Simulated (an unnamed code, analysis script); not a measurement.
**MnPd: how near to magnetism**

Is MnPd magnetic, nearly magnetic or plainly paramagnetic? E(M) and M(B) tell.

Method: PBE, PAW set soft_2, in the unnamed code.

Most raw output is cut from this account.

## 1. The structure

Symmetry: P4/mmm, No. 123, tetragonal system. Conventional cell: a = 2.877 Å, b = 2.877 Å, c = 3.585 Å, α = 90.00°, β = 90.00°, γ = 90.00°. Mn has 8 Pd at 2.71 Å and 4 Mn at 2.88 Å nearest. Nearest to Pd lie 8 Mn at 2.71 Å and 4 Pd at 2.88 Å. Farther neighbours are not listed.

## 2. Starting state

A collinear run comes first: it shows whether moments survive, and how large they are.

input.yaml

```yaml
crystal:
  lattice:
    - [2.877, 0.0, 0.0]
    - [0.0, 2.877, 0.0]
    - [0.0, 0.0, 3.585]
  atoms:
    - { symbol: Mn, position: [0.0, 0.0, 0.0], spin: 3.5 }
    - { symbol: Pd, position: [0.5, 0.5, 0.5] }
magnetization:
  spin_polarized: true
kpoints:
  mp_grid: { grid: [12, 12, 10] }
hamiltonian:
  xc: pbe
scf:
  occupations: { method: fermi_dirac, width: 0.05 }
  max_iter: 120
  convergence: { dr2_threshold: 1.0e-08 }
output:
  write_density: true
  write_potential: true
  elf: true
  volumetric_format: npy
```

Started as:

```
$ dft run input.yaml --threads 1 --pin off --max-ram 2560MiB --backend cpu --events-out ev --progress --plain --runs-dir out
```

Elapsed: 23 s, on 1 thread of Intel Xeon at 2.70GHz, shared host; peak memory 0.47 GiB.

Spin moment in the atom's sphere by atom:

| atom | spin moment in the atom's sphere (μB) |
| --- | --- |
| Mn1 | 3.88 |
| Pd2 | 0.36 |

Tables count atoms from 1; parts of the log count from 0.

The run ends ferromagnetic, with a net moment of 4.34 μB a cell. With one Mn atom carrying the moment, parallel order of its images is forced by the cell, not found.

Spin density in the ac plane at fractional y = 0.000, with atoms of Mn within 0.2 Å of it.

Ten even steps from '0' (0.0 e/Å³) to '9' (8.1 e/Å³):
```
763100000000136
331000000000013
110000000000001
000000000000000
000000000000000
000000000000000
000000000000000
000000000000000
000000000000000
000000000000000
000000000000000
000000000000000
000000000000000
000000000000000
110000000000001
331000000000013
763100000000136
974100000000147
```
Columns run along a (2.9 Å), rows up along c (3.6 Å). Atoms in or near the plane, at fractional coordinates: Mn at (0.00, 0.00).

Valence density in the ac plane at fractional y = 0.000, with atoms of Mn within 0.2 Å of it. It is the smooth field of the valence electrons, not physical close to the nuclei.

Ten steps, logarithmic in the rise over the least value, from '_' (0 e/Å³) to '@' (29 e/Å³):
```
@@@@##++--..________..--++##@@
%%##**==::..________..::==**##
++++==::..____________..::==++
--::::..________________..::::
....________________________..
______________________________
______________________________
______________________________
______________________________
______________________________
______________________________
______________________________
....________________________..
--::::..________________..::::
++++==::..____________..::==++
%%##**==::..________..::==**##
@@@@##++--..________..--++##@@
@@@@%%**--..________..--**%%@@
```
Columns run along a (2.9 Å), rows up along c (3.6 Å). Atoms in or near the plane, at fractional coordinates: Mn at (0.00, 0.00).

ELF in the ac plane at fractional y = 0.000, with atoms of Mn within 0.2 Å of it. It is the smooth field of the valence electrons, not physical close to the nuclei.

Ten even steps from '_' (0.12) to '@' (0.90):
```
@@@@##++::____....____::++##@@
%%##**--..____....____..--**##
++==--..____..::::..____..--==
....______..::::::::..______..
________....::::::::....______
______......::::::::......____
____........................__
..............................
..............................
..............................
____........................__
______......::::::::......____
________....::::::::....______
....______..::::::::..______..
++==--..____..::::..____..--==
%%##**--..____....____..--**##
@@@@##++::____....____::++##@@
@@@@%%++::____________::++%%@@
```
Columns run along a (2.9 Å), rows up along c (3.6 Å). Atoms in or near the plane, at fractional coordinates: Mn at (0.00, 0.00).

## 3. The same state on a denser mesh

Levels at the Fermi energy are partly filled, so moments and energy differences can hang on the k-mesh, and the state is solved again on a denser one.

input.yaml, the sections that differ from step 2:

```yaml
crystal:
  lattice:
    - [2.877, 0.0, 0.0]
    - [0.0, 2.877, 0.0]
    - [0.0, 0.0, 3.585]
  atoms:
    - { symbol: Mn, position: [0.0, 0.0, 0.0], spin: 3.88 }
    - { symbol: Pd, position: [0.5, 0.5, 0.5] }
kpoints:
  mp_grid: { grid: [13, 13, 11] }
basis:
  ecutwfc: 420.0
checkpoint:
  read: start
  write: ck
  compress: false
  write_wavefunctions: false
  write_every: 100000
# magnetization, hamiltonian, scf: as in step 2
# output: removed
```

Started as:

```
$ dft run input.yaml --threads 2 --pin off --max-ram 5120MiB --backend cpu --events-out ev --progress --plain --runs-dir out
```

Run time: 5.5 s. Hardware: 2 threads; peak memory 0.46 GiB.

Spin moment in the atom's sphere by atom:

| atom | spin moment in the atom's sphere (μB) |
| --- | --- |
| Mn1 | 3.89 |
| Pd2 | 0.35 |

The run ends ferromagnetic, with a net moment of 4.34 μB a cell, against 4.34 μB on the first mesh.

## 4. The non-magnetic reference

The state without spin is the zero of E(M).

input.yaml, the sections that differ from step 3:

```yaml
crystal:
  lattice:
    - [2.877, 0.0, 0.0]
    - [0.0, 2.877, 0.0]
    - [0.0, 0.0, 3.585]
  atoms:
    - { symbol: Mn, position: [0.0, 0.0, 0.0] }
    - { symbol: Pd, position: [0.5, 0.5, 0.5] }
# kpoints, hamiltonian, scf, basis: as in step 3
# magnetization: removed
# checkpoint: removed
```

Started as:

```
$ dft run input.yaml --threads 1 --pin off --max-ram 2560MiB --backend cpu --events-out ev --progress --plain --runs-dir out
```

The job ended after 5.6 s (1 thread; peak memory 0.38 GiB).

The free collinear run lies 1301 meV below it.

## 5. Without spin, levels printed

input.yaml, as its differences from that of step 4:

```diff
@@ -18 +18,3 @@
   ecutwfc: 420.0
+output:
+  eigenvalues: true
```

It took 3.7 s on 1 thread; peak memory 0.37 GiB.

## 6. Total moment fixed at 0.556 μB

Two Fermi levels, one a spin, hold the total moment exactly, which reaches states that a free run would leave.

input.yaml, the sections that differ from step 5:

```yaml
crystal:
  lattice:
    - [2.877, 0.0, 0.0]
    - [0.0, 2.877, 0.0]
    - [0.0, 0.0, 3.585]
  atoms:
    - { symbol: Mn, position: [0.0, 0.0, 0.0], spin: 0.556 }
    - { symbol: Pd, position: [0.5, 0.5, 0.5] }
magnetization:
  spin_polarized: true
  initial_magnetization: 0.556
  spin_locking: { lock_magnetization: hard }
# kpoints, hamiltonian, scf, basis: as in step 5
# output: removed
```

Run time: 28 s. Hardware: 1 thread; peak memory 0.45 GiB.

The energy is -118 meV from the state without spin, and the largest site carries 0.675 μB.

## 7. Total moment fixed at 1.111 μB

input.yaml, the sections that differ from step 6:

```yaml
crystal:
  lattice:
    - [2.877, 0.0, 0.0]
    - [0.0, 2.877, 0.0]
    - [0.0, 0.0, 3.585]
  atoms:
    - { symbol: Mn, position: [0.0, 0.0, 0.0], spin: 1.111 }
    - { symbol: Pd, position: [0.5, 0.5, 0.5] }
magnetization:
  spin_polarized: true
  initial_magnetization: 1.111
  spin_locking: { lock_magnetization: hard }
# kpoints, hamiltonian, scf, basis: as in step 6
```

The job ended after 62 s (1 thread; peak memory 0.88 GiB).

The energy is -252 meV from the state without spin, and the largest site carries 1.22 μB.

## 8. Total moment fixed at 2.778 μB

input.yaml, the sections that differ from step 7:

```yaml
crystal:
  lattice:
    - [2.877, 0.0, 0.0]
    - [0.0, 2.877, 0.0]
    - [0.0, 0.0, 3.585]
  atoms:
    - { symbol: Mn, position: [0.0, 0.0, 0.0], spin: 2.778 }
    - { symbol: Pd, position: [0.5, 0.5, 0.5] }
magnetization:
  spin_polarized: true
  initial_magnetization: 2.778
  spin_locking: { lock_magnetization: hard }
# kpoints, hamiltonian, scf, basis: as in step 7
```

The job ended after 15 s (1 thread; peak memory 0.46 GiB).

The energy is -753 meV from the state without spin, and the largest site carries 2.74 μB.

## 9. Total moment fixed at 5 μB

input.yaml, the sections that differ from step 8:

```yaml
crystal:
  lattice:
    - [2.877, 0.0, 0.0]
    - [0.0, 2.877, 0.0]
    - [0.0, 0.0, 3.585]
  atoms:
    - { symbol: Mn, position: [0.0, 0.0, 0.0], spin: 5.0 }
    - { symbol: Pd, position: [0.5, 0.5, 0.5] }
magnetization:
  spin_polarized: true
  initial_magnetization: 5.0
  spin_locking: { lock_magnetization: hard }
# kpoints, hamiltonian, scf, basis: as in step 8
```

Wall time 16 s (1 thread); peak memory 0.47 GiB.

The energy is -1052 meV from the state without spin, and the largest site carries 4.16 μB.

5 more runs differ from these in the same keys alone and are tabled below.

## 10. No field, tight threshold

A field gives a second route to the same curve. A thousand tesla shift each spin by 58 meV, and the threshold is tightened so that small induced moments are resolved.

input.yaml

```yaml
crystal:
  lattice:
    - [2.877, 0.0, 0.0]
    - [0.0, 2.877, 0.0]
    - [0.0, 0.0, 3.585]
  atoms:
    - { symbol: Mn, position: [0.0, 0.0, 0.0], spin: 3.89 }
    - { symbol: Pd, position: [0.5, 0.5, 0.5] }
magnetization:
  spin_polarized: true
kpoints:
  mp_grid: { grid: [13, 13, 11] }
hamiltonian:
  xc: pbe
scf:
  occupations: { method: fermi_dirac, width: 0.05 }
  max_iter: 120
  convergence: { dr2_threshold: 1.0e-10 }
basis:
  ecutwfc: 420.0
```

Elapsed: 20 s, on 1 thread; peak memory 0.47 GiB.

The net moment is 4.34 μB a cell.

## 11. Field of 1500 T

input.yaml, as its differences from that of step 10:

```diff
@@ -10,2 +10,3 @@
   spin_polarized: true
+  magnetic_field: 1500.0
 kpoints:
```

Run time: 16 s. Hardware: 1 thread; peak memory 0.45 GiB.

The net moment is 4.42 μB a cell.

The other 2 runs of this kind were made alike; their results stand in the table below.

## 12. E(M) and M(B)

Table of energy less the state without spin by total moment:

| total moment (μB/cell) | energy less the state without spin (meV/cell) |
| --- | --- |
| 0.00 | 0 |
| 0.56 | -118 |
| 1.11 | -252 |
| 1.67 | -404 |
| 2.22 | -564 |
| 2.78 | -753 |
| 3.33 | -984 |
| 3.89 | -1206 |
| 4.44 | -1295 |
| 5.00 | -1052 |

The field that holds a moment is half the difference of the two Fermi levels over μB.

The field that holds the moment by total moment:

| total moment (μB/cell) | field that holds the moment (T) |
| --- | --- |
| 0.56 | -3649 |
| 1.11 | -4531 |
| 1.67 | -4808 |
| 2.22 | -5328 |
| 2.78 | -6561 |
| 3.33 | -7438 |
| 3.89 | -6027 |
| 4.44 | 1883 |
| 5.00 | 12896 |

Site moments:

| total (μB) | Mn no. 1 (μB) | Pd no. 2 (μB) |
| --- | --- | --- |
| 0.556 | 0.6753 | -0.0961 |
| 1.111 | 1.217 | -0.076 |
| 1.667 | 1.721 | -0.0227 |
| 2.222 | 2.221 | 0.0274 |
| 2.778 | 2.735 | 0.0588 |
| 3.333 | 3.219 | 0.1108 |
| 3.889 | 3.617 | 0.2387 |
| 4.444 | 3.937 | 0.3796 |
| 5 | 4.163 | 0.5404 |

Total moment against field:

| field (T) | total moment (μB/cell) |
| --- | --- |
| 0 | 4.34 |
| 300 | 4.36 |
| 600 | 4.37 |
| 1500 | 4.42 |

The curve is far from quadratic already at the first moment, so no Stoner or Landau analysis is made.

## 13. Outcome

```yaml
state_of_the_free_run: ferromagnetic
net_moment_of_the_free_run: 4.34 μB
energy_of_the_free_run_from_the_state_without_spin: -1301 meV a cell
lowest_of_the_fixed_moments_tried: M = 4.444 μB, -1295 meV
dm_db_between_0_and_300_t: 0.0521 μB a cell per 1000 T
```

In words: At this level the system is magnetic: the free run keeps 3.89 μB on the largest site. No other order was typed. The free run, at 4.34 μB, lies 1301 meV under the state without spin and so below every fixed moment tried: the minimum falls between two of them. Among the fixed moments, E(M) falls 1295 meV below the state without spin and is lowest near 4.444 μB on this grid. The field acts on spins alone. The 13 fixed-moment and field runs took 4.5 min of wall time, added up. Energies are free energies at a smearing of 0.05 eV, and with partly filled levels differences shift, at times strongly, as the smearing goes to zero.

[Logs and program files are shortened in this print: banners, set-up blocks, solver, clock and traceback lines can be left out without a mark of their own.]

[Logs are printed without paths, hosts, clocks, repeated set-up lines and the standing remarks that a program may print on its own settings, such as how far it seeks lower states.]

[Hosts, paths, dates, database ids (printed as entryN), source tags and the programs' standing remarks are cut or masked in the printed files.]
